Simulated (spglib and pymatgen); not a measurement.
Total pair distribution g(r) of the ideal crystal, all pairs weighted alike, broadened by a Gaussian of σ = 0.08 Å:

(r (Å), g(r)): (2.3, 0.00); (2.4, 0.02); (2.5, 0.36); (2.6, 1.39); (2.7, 2.30); (2.8, 1.72); (2.9, 0.35); (3.0, 0.02); (3.1, 0.00); (3.2, 0.00); (3.3, 0.00); (3.4, 0.12); (3.5, 1.72); (3.6, 5.01); (3.7, 3.08); (3.8, 0.40); (3.9, 0.01); (4.0, 0.03); (4.1, 0.45); (4.2, 1.56); (4.3, 1.14); (4.4, 0.18); (4.5, 0.02); (4.6, 0.40); (4.7, 2.31); (4.8, 3.42); (4.9, 1.79); (5.0, 1.84); (5.1, 2.16); (5.2, 0.64); (5.3, 0.35); (5.4, 0.50); (5.5, 0.20); (5.6, 0.58); (5.7, 2.17); (5.8, 2.14); (5.9, 0.52); (6.0, 0.04)

Problem. Which structure gives this pair distribution?
(A) CuI, P-3m1 (No. 164), a = b = 4.1286 Å, c = 7.4781 Å, α = β = 90.00°, γ = 120.00°
(B) HgI, I4/mmm (No. 139), a = b = 5.0704 Å, c = 11.7717 Å, α = β = γ = 90.00°
(C) HgI2, Cmc2₁ (No. 36), a = 4.9659 Å, b = 7.4534 Å, c = 13.9967 Å, α = β = γ = 90.00°
(D) PbI2, P6₃mc (No. 186), a = b = 4.6317 Å, c = 29.2188 Å, α = β = 90.00°, γ = 120.00°

Solution. B, HgI, I4/mmm (No. 139), a = b = 5.0704 Å, c = 11.7717 Å, α = β = γ = 90.00°

Other candidates: CuI, DFT-relaxed, Materials Project mp-570081; PbI2, DFT-relaxed, Materials Project mp-567542; HgI2, DFT-relaxed, Materials Project mp-23173.

The structure is the DFT-relaxed one (GGA, GGA+U or r2SCAN) of Materials Project entry mp-22859. Worked out with spglib and pymatgen to 0.01 Å.
